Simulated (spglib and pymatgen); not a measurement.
## Nd2Co12P7: one structure

The cell below is in an arbitrary setting: basis, origin, orientation and order of atoms are not standard.

```
CELL_PARAMETERS angstrom
      1.46682    -9.57582     0.59228
      2.47695    14.77068     5.57795
     -7.45949     2.81096    -4.13110
ATOMIC_POSITIONS crystal
  Co 0.36667 0.09615 0.07976
  Co 0.30917 0.53865 0.09736
  Co 0.09917 0.32865 0.79216
  Co 0.34307 0.07255 0.38046
  Co 0.61747 0.84695 0.61366
  Co 0.13067 0.36015 0.40056
  Co 0.52227 0.75175 0.82366
  Co 0.86927 0.59875 0.21946
  Co 0.82547 0.05495 0.30536
  Co 0.20337 0.93285 0.74336
  Co 0.67947 0.40895 0.55356
  Co 0.04237 0.77185 0.05616
  Nd 0.91737 0.14685 0.00546
  Nd 0.58403 0.31352 0.83880
  P  0.35487 0.58435 0.36896
  P  0.84337 0.07285 0.56796
  P  0.25070 0.48019 0.67213
  P  0.14417 0.87365 0.46386
  P  0.64897 0.37845 0.27866
  P  0.95897 0.68845 0.77386
  P  0.55387 0.78335 0.07946
```

Question: What is the symmetry of this crystal? Give space group, standard cell and sites.

Answer: Hexagonal, point group -6, Pearson symbol hP21; the primitive cell holds 21 atoms. Sites, in one of the equivalent choices of origin:

Space group P-6 (No. 174); a = b = 8.9784 Å, c = 3.6861 Å, α = β = 90.00°, γ = 120.00°

```tsv
atom	site	symmetry	x	y	z
Nd	1a	-6..	0.0000	0.0000	0.0000
Nd	1d	-6..	0.3333	0.6667	0.5000
Co	3j	m..	0.0919	0.3918	0.0000
Co	3k	m..	0.2379	0.2860	0.5000
Co	3j	m..	0.3951	0.2133	0.0000
Co	3k	m..	0.5507	0.1250	0.5000
P	3k	m..	0.2684	0.0416	0.5000
P	1e	-6..	0.6667	0.3333	0.0000
P	3j	m..	0.0740	0.6365	0.0000
```

Structure: Materials Project mp-974042, relaxed with DFT. Analysis: spglib and pymatgen, 0.01 Å.
